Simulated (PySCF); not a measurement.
The scaffold SiF3-X carries different groups X. All species are isolated molecules in the gas phase. Strings in code marks are SMILES.

These are PySCF with PBE-D3(BJ)/def2-TZVP values and carry that method's errors. Delta-SCF ions had no search for a lower state. 

```tsv
species	vertical ionisation energy (Delta-SCF) (eV)	HOMO–LUMO gap (eV)	HOMO (eV)	S1 oscillator strength	dipole moment (D)
X = H (`F[SiH](F)F`)	13.45	(withheld)	(withheld)	0.063	1.27
X = chloro (`F[Si](Cl)(F)F`)	12.77	7.99	-8.92	0.016	0.65
X = bromo (`F[Si](F)(F)Br`)	11.96	6.90	-8.23	0.015	0.83
X = hydroxy (`O[Si](F)(F)F`)	12.90	7.89	-8.80	0.027	2.12
X = germyl (`[Si](F)(F)([GeH3])F`)	(withheld)	7.07	(withheld)	(withheld)	(withheld)
X = AlH2 (`F[Si](F)(F)[AlH2]`)	10.43	3.88	-7.35	0.006	(withheld)
```

Problem. Complete the blanks.

Solution. 
- X = H (`F[SiH](F)F`), HOMO–LUMO gap (eV): 9.62
- X = H (`F[SiH](F)F`), HOMO (eV): -9.58
- X = germyl (`[Si](F)(F)([GeH3])F`), vertical ionisation energy (Delta-SCF) (eV): 11.14
- X = germyl (`[Si](F)(F)([GeH3])F`), HOMO (eV): -8.03
- X = germyl (`[Si](F)(F)([GeH3])F`), S1 oscillator strength: 0.037
- X = germyl (`[Si](F)(F)([GeH3])F`), dipole moment (D): 2.01
- X = AlH2 (`F[Si](F)(F)[AlH2]`), dipole moment (D): 2.31
